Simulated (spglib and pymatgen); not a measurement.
**SmMn4(CuO4)3 in Im-3**

Space group Im-3 (No. 204); a = 7.438 Å, b = 7.438 Å, c = 7.438 Å, α = 90.00°, β = 90.00°, γ = 90.00°

```
atom  site  symmetry       x       y       z
----  ----  --------  ------  ------  ------
Sm      2a      m-3.  0.0000  0.0000  0.0000
Mn      8c      .-3.  0.2500  0.2500  0.2500
Cu      6b     mmm..  0.0000  0.0000  0.5000
O      24g       m..  0.0000  0.1703  0.3045
```

Question: Generate every atomic position in the conventional cell.

Answer: 40 atoms, in fractional coordinates:

| atom | x | y | z |
|---|---|---|---|
| Sm | 0.0000 | 0.0000 | 0.0000 |
| Sm | 0.5000 | 0.5000 | 0.5000 |
| Mn | 0.2500 | 0.2500 | 0.2500 |
| Mn | 0.2500 | 0.2500 | 0.7500 |
| Mn | 0.2500 | 0.7500 | 0.2500 |
| Mn | 0.2500 | 0.7500 | 0.7500 |
| Mn | 0.7500 | 0.2500 | 0.2500 |
| Mn | 0.7500 | 0.2500 | 0.7500 |
| Mn | 0.7500 | 0.7500 | 0.2500 |
| Mn | 0.7500 | 0.7500 | 0.7500 |
| Cu | 0.0000 | 0.0000 | 0.5000 |
| Cu | 0.0000 | 0.5000 | 0.0000 |
| Cu | 0.0000 | 0.5000 | 0.5000 |
| Cu | 0.5000 | 0.0000 | 0.0000 |
| Cu | 0.5000 | 0.0000 | 0.5000 |
| Cu | 0.5000 | 0.5000 | 0.0000 |
| O | 0.0000 | 0.1703 | 0.3045 |
| O | 0.0000 | 0.1703 | 0.6955 |
| O | 0.0000 | 0.8297 | 0.3045 |
| O | 0.0000 | 0.8297 | 0.6955 |
| O | 0.1703 | 0.3045 | 0.0000 |
| O | 0.1703 | 0.6955 | 0.0000 |
| O | 0.1955 | 0.5000 | 0.3297 |
| O | 0.1955 | 0.5000 | 0.6703 |
| O | 0.3045 | 0.0000 | 0.1703 |
| O | 0.3045 | 0.0000 | 0.8297 |
| O | 0.3297 | 0.1955 | 0.5000 |
| O | 0.3297 | 0.8045 | 0.5000 |
| O | 0.5000 | 0.3297 | 0.1955 |
| O | 0.5000 | 0.3297 | 0.8045 |
| O | 0.5000 | 0.6703 | 0.1955 |
| O | 0.5000 | 0.6703 | 0.8045 |
| O | 0.6703 | 0.1955 | 0.5000 |
| O | 0.6703 | 0.8045 | 0.5000 |
| O | 0.6955 | 0.0000 | 0.1703 |
| O | 0.6955 | 0.0000 | 0.8297 |
| O | 0.8045 | 0.5000 | 0.3297 |
| O | 0.8045 | 0.5000 | 0.6703 |
| O | 0.8297 | 0.3045 | 0.0000 |
| O | 0.8297 | 0.6955 | 0.0000 |

Structure: Materials Project mp-561515, relaxed with DFT. By spglib and pymatgen, symprec 0.01 Å.
